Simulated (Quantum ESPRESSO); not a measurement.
## Worked example: self-consistent single point of BN (F-43m, 2 atoms in the cell) in Quantum ESPRESSO

Computed with PBE, GBRV 1.5 ultrasoft (PBE) pseudopotentials (plane waves; Quantum ESPRESSO).

Input:

```fortran
&control
 calculation = 'scf'
 prefix = 'run'
 outdir = './tmp/'
 pseudo_dir = './'
 tprnfor = .true.
 tstress = .true.
/
&system
 ibrav = 0
 nat = 2
 ntyp = 2
 ecutwfc = 40
 ecutrho = 200
 occupations = 'smearing'
 smearing = 'fermi-dirac'
 degauss = 0.000734986
/
&electrons
 conv_thr = 1.0d-9
/
ATOMIC_SPECIES
B     10.8100  b_pbe_v1.4.uspp.F.UPF
N     14.0070  n_pbe_v1.2.uspp.F.UPF
CELL_PARAMETERS angstrom
   0.00000000     1.82696000     1.82696000
   1.82696000     0.00000000     1.82696000
   1.82696000     1.82696000     0.00000000
ATOMIC_POSITIONS crystal
B     0.00000000    0.00000000    0.00000000
N     0.75000000    0.75000000    0.75000000
K_POINTS automatic
15 15 15  1 1 1
```

Output, abridged:

```
     Message from routine setup:
     using ibrav=0 with symmetry is DISCOURAGED, use correct ibrav instead
     G-vector sticks info
     --------------------
     sticks:   dense  smooth     PW     G-vecs:    dense   smooth      PW
     Sum         313     253     97                 3839     2741     645

     bravais-lattice index     =            0
     lattice parameter (alat)  =       4.8825  a.u.
     unit-cell volume          =      82.3026 (a.u.)^3
     number of atoms/cell      =            2
     number of atomic types    =            2
     number of electrons       =         8.00
     number of Kohn-Sham states=            8
     kinetic-energy cutoff     =      40.0000  Ry
     charge density cutoff     =     200.0000  Ry
     scf convergence threshold =      1.0E-09
     mixing beta               =       0.7000
     number of iterations used =            8  plain     mixing
     Exchange-correlation= SLA  PW   PBE  PBE
                           (   1   4   3   4   0   0   0)

     crystal axes: (cart. coord. in units of alat)
               a(1) = (   0.000000   0.707107   0.707107 )
               a(2) = (   0.707107   0.000000   0.707107 )
               a(3) = (   0.707107   0.707107   0.000000 )

     reciprocal axes: (cart. coord. in units 2 pi/alat)
               b(1) = ( -0.707107  0.707107  0.707107 )
               b(2) = (  0.707107 -0.707107  0.707107 )
               b(3) = (  0.707107  0.707107 -0.707107 )

     ./b_pbe_v1.4.uspp.F.UPF
     Pseudo is Ultrasoft + core correction, Zval =  3.0
     Using radial grid of  781 points,  4 beta functions with:
     Q(r) pseudized with  8 coefficients,  rinner =    1.100   1.100   1.100

     ./n_pbe_v1.2.uspp.F.UPF
     Pseudo is Ultrasoft + core correction, Zval =  5.0
     Using radial grid of  729 points,  4 beta functions with:
     Q(r) pseudized with  8 coefficients,  rinner =    0.900   0.900   0.900

     atomic species   valence    mass     pseudopotential
     B                 3.00    10.81000     B ( 1.00)
     N                 5.00    14.00700     N ( 1.00)

     24 Sym. Ops. (no inversion) found

   Cartesian axes

     site n.     atom                  positions (alat units)
         1        B      tau(   1) = (   0.0000000   0.0000000   0.0000000  )
         2        N      tau(   2) = (   1.0606602   1.0606602   1.0606602  )

     number of k points=   344  Fermi-Dirac smearing, width (Ry)=  0.0007

     Number of k-points >= 100: set verbosity='high' to print them.

     Dense  grid:     3839 G-vectors     FFT dimensions: (  24,  24,  24)

     Smooth grid:     2741 G-vectors     FFT dimensions: (  20,  20,  20)

     Initial potential from superposition of free atoms

     starting charge       7.9997, renormalised to       8.0000

     Self-consistent Calculation

     iteration #  1     ecut=    40.00 Ry     beta= 0.70
     Davidson diagonalization with overlap
     ethr =  1.00E-02,  avg # of iterations =  2.7

     total energy              =     -26.64605822 Ry
     estimated scf accuracy    <       0.21013650 Ry

     iteration #  2     ecut=    40.00 Ry     beta= 0.70
     Davidson diagonalization with overlap
     ethr =  2.63E-03,  avg # of iterations =  2.0

     total energy              =     -26.68994892 Ry
     estimated scf accuracy    <       0.09227835 Ry

     iteration #  3     ecut=    40.00 Ry     beta= 0.70
     Davidson diagonalization with overlap
     ethr =  1.15E-03,  avg # of iterations =  1.1

     total energy              =     -26.70944767 Ry
     estimated scf accuracy    <       0.00143230 Ry

   [... 2 blocks of this kind left out ...]

     iteration #  6     ecut=    40.00 Ry     beta= 0.70
     Davidson diagonalization with overlap
     ethr =  6.78E-09,  avg # of iterations =  2.5

     total energy              =     -26.70967438 Ry
     estimated scf accuracy    <          3.2E-09 Ry

     iteration #  7     ecut=    40.00 Ry     beta= 0.70
     Davidson diagonalization with overlap
     ethr =  4.06E-11,  avg # of iterations =  3.1

     End of self-consistent calculation

     Number of k-points >= 100: set verbosity='high' to print the bands.

     the Fermi energy is    14.1142 ev

!    total energy              =     -26.70967439 Ry
     estimated scf accuracy    <          4.5E-10 Ry
     smearing contrib. (-TS)   =       0.00000000 Ry
     internal energy E=F+TS    =     -26.70967439 Ry

     The total energy is F=E-TS. E is the sum of the following terms:
     one-electron contribution =       4.18733625 Ry
     hartree contribution      =       3.66902008 Ry
     xc contribution           =      -8.50581560 Ry
     ewald contribution        =     -26.06021511 Ry

     convergence has been achieved in   7 iterations

     Forces acting on atoms (cartesian axes, Ry/au):

     atom    1 type  1   force =    -0.00000000   -0.00000000    0.00000000
     atom    2 type  2   force =    -0.00000000    0.00000000    0.00000000

     Total force =     0.000000     Total SCF correction =     0.000000

          total   stress  (Ry/bohr**3)                   (kbar)     P=      -86.78
  -0.00058992   0.00000000   0.00000000          -86.78        0.00        0.00
  -0.00000000  -0.00058992   0.00000000           -0.00      -86.78        0.00
   0.00000000   0.00000000  -0.00058992            0.00        0.00      -86.78

   JOB DONE.
```

The run converged in 7 iterations.

The starting cell comes from a database of computed structures (which also holds hypothetical and non-ambient phases and stackings), without a prior relaxation at this level. Its lattice was rescaled by a random factor within 2.5 % of one. With a pressure of about -9 GPa the cell is away from its equilibrium volume at this level.
